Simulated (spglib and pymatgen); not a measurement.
Simulated powder pattern, Cu Kα1, λ = 1.54056 Å (kinematic, ideal powder, no thermal factors, no anomalous dispersion; the 14 strongest lines at most, above 1 %, up to 2θ = 90°):

```json
[
 {"2θ (°)": "25.38", "I/Imax (%)": "62"},
 {"2θ (°)": "29.38", "I/Imax (%)": "71"},
 {"2θ (°)": "32.94", "I/Imax (%)": "52"},
 {"2θ (°)": "36.19", "I/Imax (%)": "27"},
 {"2θ (°)": "42.04", "I/Imax (%)": "50"},
 {"2θ (°)": "49.74", "I/Imax (%)": "100"},
 {"2θ (°)": "52.12", "I/Imax (%)": "21"},
 {"2θ (°)": "56.65", "I/Imax (%)": "16"},
 {"2θ (°)": "67.11", "I/Imax (%)": "14"},
 {"2θ (°)": "69.10", "I/Imax (%)": "20"},
 {"2θ (°)": "71.06", "I/Imax (%)": "9.0"},
 {"2θ (°)": "76.81", "I/Imax (%)": "16"},
 {"2θ (°)": "82.43", "I/Imax (%)": "31"},
 {"2θ (°)": "86.14", "I/Imax (%)": "11"}
]
```

Task: To which candidate does the pattern belong?
A) SbRuS, P2₁/c (No. 14), a = 6.2549 Å, b = 6.1874 Å, c = 6.2674 Å, α = γ = 90.00°, β = 111.66°
B) TlSbS2, P-1 (No. 2), a = 6.3509 Å, b = 6.4771 Å, c = 7.0299 Å, α = 66.00°, β = 69.25°, γ = 88.81°
C) SbIrS, P2₁3 (No. 198), a = b = c = 6.0743 Å, α = β = γ = 90.00°
D) BiIrS, P2₁3 (No. 198), a = b = c = 6.2191 Å, α = β = γ = 90.00°

Result: C, SbIrS, P2₁3 (No. 198), a = b = c = 6.0743 Å, α = β = γ = 90.00°

Other candidates: SbRuS, DFT-relaxed, Materials Project mp-1103434; TlSbS2, DFT-relaxed, Materials Project mp-676540; BiIrS, DFT-relaxed, Materials Project mp-1102836.

Coordinates from mp-8630 of the Materials Project (computed, not measured). Analysis: spglib and pymatgen, 0.01 Å.
